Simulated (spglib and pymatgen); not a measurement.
SiSe₂ in P2₁/c

Space group P2₁/c (No. 14); a = 6.5028 Å, b = 17.3336 Å, c = 6.2540 Å, α = γ = 90.00°, β = 101.41°

```csv
atom,site,symmetry,x,y,z
Si,4e,1,0.1187,0.0645,0.1208
Si,4e,1,0.3511,0.1954,0.3517
Se,4e,1,0.0014,0.6787,0.2666
Se,4e,1,0.4757,0.3055,0.2219
Se,4e,1,0.4713,0.0807,0.2442
Se,4e,1,0.0090,0.4541,0.2543
```

Task: Do the factor-group analysis of the Γ-point phonons.

Result: Point group 2/m, 24 atoms in the primitive cell, 72 modes. Γ = 18Ag + 18Bg + 18Au + 18Bu. Acoustic: Au + 2Bu. IR active: 17Au + 16Bu. Raman active: 18Ag + 18Bg. Silent: none. (Labels as in phonopy's character tables, standard setting.)

Task: Which tensor components does the point group allow?

Result: 
```
Item                                                                                                         Value
------------------------  ----------------------------------------------------------------------------------------
Point group                                                                                                    2/m
Centre of inversion                                                                                            yes
Chiral (Sohncke) group                                                                                          no
Spontaneous polarisation                                                                                 forbidden
Dielectric tensor                                                       4 independent; non-zero ε11, ε22, ε33, ε13
Piezoelectric tensor                                                                                      all zero
Elastic tensor            13 independent; non-zero C11, C12, C13, C15, C22, C23, C25, C33, C35, C44, C46, C55, C66
```

(Cartesian frame: b along y, a along x; Voigt indices.)

Structure: Materials Project mp-1250007, relaxed with DFT. (spglib and pymatgen; tolerance 0.01 Å.)
